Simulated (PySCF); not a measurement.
Gas-phase reaction: 2 WO2F2 + O2 ⇌ 2 WO3 + 4 F

Method: PySCF energies plus ideal-gas RRHO corrections (1 bar). † marks an energy on the PBE0/def2-TZVP geometry and frequencies. Open shells (unrestricted): O2 (multiplicity 3), F (multiplicity 2); the rest are closed-shell singlets. Spin-orbit splitting is ignored; it lowers the true energy and changes the entropy of F. B3LYP is the form with VWN-RPA correlation. W: scalar-relativistic def2 core potential, no spin-orbit coupling. WO2F2: computed as isolated molecules; such fragments, hydroxides, amides, oligomers or adducts are transient or little studied in the gas.

M06-2X/def2-TZVP† gives ΔH°(298 K) = 1697 kJ.

What do ωB97M-V/def2-TZVP†, B3LYP/def2-TZVP†, PBE0/def2-QZVP† give?

ωB97M-V/def2-TZVP†: 1717 kJ; B3LYP/def2-TZVP†: 1675 kJ; PBE0/def2-QZVP†: 1691 kJ. For scale, ΔH°(298 K) is 1697 kJ at this level, 1717 kJ at ωB97M-V/def2-TZVP†, and runs from 1326 to 2006 kJ over the 18 levels computed.
